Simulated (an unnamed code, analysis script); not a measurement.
# Constrained moments in EuS, part 2 of 2

Aim: the energy that it costs to turn one moment of EuS against the others.

unnamed code; PBE with U = 6 eV on Eu f (ortho-atomic projectors), PAW set soft_1.

So far, integrated |m| (μB): step 2 (two spin channels first) 14.1.

The database entry behind the starting cell differs from later determinations by our own check (0.1 to 0.3 % short, probably kX units), so it need not match the best structure at ambient conditions.

**3. The batch**

Level of this step: unnamed-code DFT on spinors, a batch of states with constrained moment directions; PBE+U, PAW set soft_1; PAW set soft_1 (unnamed code).

A canted state is in general not stationary, so a lock holds the direction of each moment by a field that the run finds for itself, with a floor under its size so that it cannot collapse. One batch solves all states on one mesh, so that their energies can be subtracted.

The input counts atoms from 0. Atom 1 (Eu) is the turned one, and with it all its lattice images, and atoms 0 and 1 are the pair of the four-state map.

File input.yaml:

```yaml
crystal:
  lattice:
    - [0.0, 2.9785, 2.9785]
    - [5.957, 0.0, 5.957]
    - [5.957, 2.9785, 2.9785]
  atoms:
    - { symbol: Eu, position: [0.0, 0.0, 0.0], spin: 6.86, spin_axis: [0.0, 0.0, 1.0] }
    - { symbol: Eu, position: [0.0, 0.5, 0.0], spin: 6.86, spin_axis: [0.0, 0.0, -1.0] }
    - { symbol: S, position: [0.5, 0.0, 0.5] }
    - { symbol: S, position: [0.5, 0.5, 0.5] }
kpoints:
  mp_grid: { grid: [5, 5, 5] }
hamiltonian:
  xc: pbe
  hubbard:
    projectors: ortho-atomic
    sites: [{ species: Eu, l: f, u_eff: 6.0 }]
  pseudopotentials: { kind: paw, paw: { folder: soft_1 } }
scf:
  occupations: { method: fermi_dirac, width: 0.05 }
  max_iter: 120
  convergence: { dr2_threshold: 1.0e-08 }
basis:
  ecutwfc: 420.0
magnetization:
  noncollinear: true
magnetic_configurations:
  lock: { kind: ray, floor_fraction: 0.5 }
  seed: rotate
  angular_fan:
    site: 1
    rotation_axis: [0, 1, 0]
    angles_deg: [0, 30, 60, 90, 135, 180]
  four_state: { pairs: [[0, 1]], components: [xx], spectator_axis: [0, 0, 1] }
checkpoint:
  read: start
```

Launch:

```
$ dft run input.yaml --threads 4 --pin off --max-ram 8192MiB --backend cpu --events-out ev --progress --plain --runs-dir out
```

Numbers of over 12 decimals in the logs are rounded to 6 here.

The log of the run:

```text
Warning: checkpoint.read: spin treatment differs: saved collinear, current noncollinear; the saved charge density seeds this run and the saved magnetisation is carried along the axis that this deck's starting moments share; the saved density holds an absolute magnetisation of 1.4e1 μB; saved orbitals are not carried; the saved PAW projector densities are carried along that axis; the saved DFT+U occupations are carried along that axis
Warning: checkpoint.read: basis.fft_grid_basis: the saved state records [[1, 0, 0], [-1, 1, 0], [0, -1, 1]]; without it this run's FFT boxes would lie on [[1, 0, 0], [0, 1, -1], [-1, 0, 1]]; this run lays them on the saved basis, on which the saved density and orbitals are stored
band count auto-derived: 72, from the close of a first SCF at 56 (N_el = 46.0; filled up to band 46; 56 by the electrons, moments and atoms)
[...]
davidson cushion auto → off  (block headroom 26 ≥ Hubbard manifold empty extent 16; pin scf.eigensolver.cushion to override)
Crystal: 4 atoms, lattice volume = 105.695 Å³
Basis set: ecut = 420 eV, 2071 PW (Γ), FFT grids on a1, −a1+a2, −a2+a3
Bands: 56, of which v1, the nominal top of the filled ones, is band 46 counted from 1 (45 counted from 0)
Symmetry: 8 space group operations
k-points: 63 of 125 (irreducible under 2 space group operations)
[...]
Starting moments: Σ|m| = 13.72 μB on 2 of 4 sites; this step starts from the density that it was given
[...]
SCF iter   1: F=-19345.981574 eV  HF=-19345.981588 eV  |F-HF|=1.38e-5  |Δ(HF+E_count)|=         —  Δρ=1.71e-4  dr2=2.16e-5  dr2_m=7.05e-7  ethr=1.29e-4  |M|=3.07e-15 ∫|m|=1.41e1 μB  |m|>n=0.0e0 m-floor=0.0e0 τ_xc=3.6e-13 mc-row=0.0e0  β_m=0.30  ⟨swp⟩=9.0  Hψ=31391  notcnv=0  reapply=4
eigensolver tolerance schedule: the retry pair's looser diagonalisation over-reported the residual by 2759.70 of it (diagonalisation noise at an unbounded share of the residual, at the tolerance the schedule requests for it); recorded, not acted on — ethr = c·dr2/N_el stays at c = 1.0e-1
[...]
spin=Noncollinear: Resta preconditioning applied to the charge; magnetization (m_x, m_y, m_z) channels mix plain (no charge-response kernel on spin).
SCF iter   2: F=-19345.982353 eV  HF=-19345.982357 eV  |F-HF|=4.42e-6  |Δ(HF+E_count)|=   7.70e-4  Δρ=7.36e-5  dr2=4.11e-6  dr2_m=3.07e-7  ethr=4.69e-8  |M|=1.00e-16 ∫|m|=1.41e1 μB  |m|>n=0.0e0 m-floor=0.0e0 τ_xc=2.6e-11 mc-row=0.0e0  β_m=0.26  ⟨swp⟩=7.4  Hψ=18364  notcnv=0
[...]
SCF iter  10: F=-19345.982356 eV  HF=-19345.982356 eV  |F-HF|=8.29e-10  |Δ(HF+E_count)|=   1.41e-9  Δρ=1.07e-6  dr2=1.19e-9  dr2_m=1.19e-10  ethr=2.01e-12  |M|=1.97e-15 ∫|m|=1.41e1 μB  |m|>n=0.0e0 m-floor=0.0e0 τ_xc=1.0e-9 mc-row=0.0e0  ⟨swp⟩=6.0  Hψ=24799  notcnv=0
eigensolver tolerance schedule calibrated: the retry pair's looser diagonalisation under-reported the residual by θ = 0.22 (0.11/decade); ethr = c·dr2/N_el runs at the constant in force after the calibration composes with the one it found (an armed cap, an earlier calibration), c = 8.7e-2
SCF 1, on 56 bands, converged in 10 iterations: F = -19345.982356 eV; the run's SCF on all bands comes behind
[...]
Bands: 72, of which v1, the nominal top of the filled ones, is band 46 counted from 1 (45 counted from 0)
[...]
SCF iter   5: F=-19345.982356 eV  HF=-19345.982356 eV  |F-HF|=7.56e-9  |Δ(HF+E_count)|=  3.71e-10  Δρ=3.19e-6  dr2=9.63e-9  dr2_m=3.31e-10  ethr=2.87e-11  |M|=2.17e-15 ∫|m|=1.41e1 μB  |m|>n=0.0e0 m-floor=0.0e0 τ_xc=1.9e-9 mc-row=0.0e0  ⟨swp⟩=2.8  Hψ=7545  notcnv=0
SCF 2 converged in 5 iterations: F = -19345.982356 eV  dr2 = 9.63e-9
[...]
── member 7 fan1.60: converged ──
── magnetic configuration member 8/10: fan1.90 ──
[...]
SCF 1 converged in 9 iterations: F = -19345.989662 eV  dr2 = 1.82e-10
── member 8 fan1.90: converged ──
── magnetic configuration member 9/10: fan1.135 ──
[...]
SCF 1 converged in 9 iterations: F = -19345.994795 eV  dr2 = 1.14e-10
── member 9 fan1.135: converged ──
── magnetic configuration member 10/10: fan1.180 ──
[...]
SCF 1 converged in 7 iterations: F = -19345.996914 eV  dr2 = 8.01e-9
── member 10 fan1.180: converged ──
SCF converged after 15 iterations (10 of them on 56 bands)
Magnetization: |M| = 0.0000 μB,  M = (-0.0000, -0.0000, +0.0000) μB
Absolute magnetization: 14.0989 μB (∫|m|, with the PAW one-centre terms)
  site 0: m = (+0.0000, +0.0000, +6.8640) μB, |m| = 6.8640 μB  (R = 1.23 Å)
  site 1: m = (+0.0000, -0.0000, -6.8640) μB, |m| = 6.8640 μB  (R = 1.23 Å)
  site 2: m = (+0.0000, -0.0000, +0.0224) μB, |m| = 0.0224 μB  (R = 1.23 Å)
  site 3: m = (-0.0000, -0.0000, -0.0224) μB, |m| = 0.0224 μB  (R = 1.23 Å)
--- Magnetisation constraints (ε_frz = 1.0e-4 eV) ---
  site  kind           target                      achieved (μB)             |Δ|max (μB)  g (eV/μB)                 λ_eff  esc  ok   flags
  0     per_site_axis  ê (+0.000, +0.000, +1.000)  (+0.000, +0.000, +6.864)  0.00e0       (+0.0e0, +0.0e0, +0.0e0)  1.000  0    yes
  1     per_site_axis  ê (+0.000, +0.000, -1.000)  (+0.000, +0.000, -6.864)  0.00e0       (+0.0e0, +0.0e0, +0.0e0)  1.000  0    yes
Free energy (F): -19345.982356 eV
[...]
Internal energy: -19345.982355 eV  (E = F + TS)
E sigma→0 (E₀):  -19345.982356 eV
Entropy (-TS):   -0.000001 eV (-0.000 meV/atom)
Fermi energy:    9.297235 eV
[...]
--- Hubbard shell moments (per corrected site; Tr N, ν in electrons; μ in μ_B) ---
  shell 0: Tr N=6.9719  μ_S=(-0.0000, -0.0000, +6.9462)  μ_L=(-0.0000, +0.0000, +0.0000)  μ=(-0.0000, +0.0000, +6.9462)  ν=0.0000 along (-0.000, -0.000, +1.000)
  shell 1: Tr N=6.9719  μ_S=(-0.0000, -0.0000, -6.9462)  μ_L=(-0.0000, +0.0000, -0.0000)  μ=(-0.0000, +0.0000, -6.9462)  ν=0.0000 along (-0.000, -0.000, -1.000)
--- Band table (eV; the first three rows and the last of 63) ---
  k-point 0: bands = [... 42 lower, 8.7492, 8.7492, 8.7492, 8.7492, 9.7887, 9.7887, 11.4032, 11.4032, ... 22 higher]
  k-point 1: bands = [... 42 lower, 8.2908, 8.2908, 8.3676, 8.3676, 10.8985, 10.8985, 11.8915, 11.8915, ... 22 higher]
  k-point 2: bands = [... 42 lower, 8.0482, 8.0482, 8.0621, 8.0621, 12.7274, 12.7274, 12.9791, 12.9791, ... 22 higher]
  k-point 62: bands = [... 42 lower, 8.0482, 8.0482, 8.0621, 8.0621, 12.7274, 12.7274, 12.9791, 12.9791, ... 22 higher]
Occupation matrices written to <dir>
--- Magnetic configurations: 10 members + reference (common group order 2, 63 k-points under it; ray lock λ = 1 eV/μ_B², moment radius default, seed rotate, symmetry detected) ---
  F: the free energy, without the constraint's penalty, at the texture the member reached; Δ(F+E_count)@target: (F + electron-count term + first-order target correction) against the reference's — the energy at the target texture, the difference a fit consumes
  member                      status             F (eV) Δ(F+E_count)@target (meV)  max|Δm| μB  max|g| eV/μB  outer  esc   |G|
  reference                converged     -19345.9823563                    +0.000      0.00e0        0.00e0      0    0     8
  J0-1.xx.pp               converged     -19345.9969136                   -14.557      0.00e0        0.00e0      0    0    16
  J0-1.xx.pm               converged     -19345.9823563                    -0.000    1.84e-40      3.67e-40      0    0    16
  J0-1.xx.mp               converged     -19345.9823563                    -0.000      0.00e0        0.00e0      0    0    16
  J0-1.xx.mm               converged     -19345.9969136                   -14.557      0.00e0        0.00e0      0    0    16
  fan1.0                   converged     -19345.9823563                    -0.000      0.00e0        0.00e0      0    0     8
  fan1.30                  converged     -19345.9833384                    -0.982     2.54e-4       5.08e-4      0    0     2
[...]
fan1.135                 converged     -19345.9947953                   -12.438     3.70e-4       7.40e-4      0    0     2
  fan1.180                 converged     -19345.9969136                   -14.557    8.41e-16      1.68e-15      0    0     8
  no lower state was looked for behind 5 of the runs: none is made under a magnetisation constraint held to the close
```

The job ended after 7.7 min (4 threads of Arm Neoverse V2, shared host; peak memory 1.3 GiB).

The batch gives an energy and a set of moments for each member that converges.

**4. Energies against angle**

All numbers here come from the batch. Energies are free energies plus the run's first-order correction to the targets, less the reference.

| angle (°) | energy (meV a cell) | turned moment (μB) |
| --- | --- | --- |
| 0 | 0.00 | 6.864 |
| 30 | -0.98 | 6.864 |
| 60 | -3.66 | 6.865 |
| 90 | -7.30 | 6.867 |
| 135 | -12.44 | 6.869 |
| 180 | -14.56 | 6.870 |

A fit E(θ) = A (1 − cos θ) + B sin²θ to the 5 turned states whose moment kept its size within 15 % gives A = -7.28 meV and B = -0.0264 meV, with an r.m.s. miss under 0.01 meV. A > 0 favours the reference's alignment.

Four states with the pair along the Cartesian axes ±a and ±b give J_ab = −(E₊₊ − E₊₋ − E₋₊ + E₋₋)/8 for unit vectors and ordered pairs, summed over the partner's lattice images.

E = -sum over ordered pairs e.J.e (each pair twice); positive J favours parallel moments. Four-state couplings:

| component | J summed over the partner's images (meV) |
| --- | --- |
| xx | 3.639 |

**5. Summary of results**

| Property | Result |
| --- | --- |
| energy at 180° | -14.6 meV a cell |
| turned moment | 6.86 μB at 0°, 6.87 μB at 180° |
| bilinear term A | -7.28 meV |
| biquadratic term B | -0.0264 meV |
| J_xx, summed over images | 3.64 meV |

**Reading.** Turning by 180° lowers the energy by 14.6 meV, so the antiferromagnetic reference is not the lowest state. The turned moment keeps its size within 0.090 %. The biquadratic term is 0.36 % of the bilinear one, so a Heisenberg term alone does well. With two magnetic atoms a cell and E = −Σ J e·e over ordered pairs, the couplings of one atom to all images of the other sum to 3.64 meV. The four collinear states favour parallel moments of the pair, with J_xx = 3.64 meV over all images. Spin–orbit coupling is switched off, and couplings of the turned atom to its own lattice images don't enter, since these turn with it.

[Logs and program files are shortened in this print: banners, set-up blocks, solver, clock and traceback lines can be left out without a mark of their own.]

[Logs are printed without paths, hosts, clocks, repeated set-up lines and the standing remarks that a program may print on its own settings, such as how far it seeks lower states.]

[Hosts, paths, dates, database ids (printed as entryN), source tags and the programs' standing remarks are cut or masked in the printed files.]
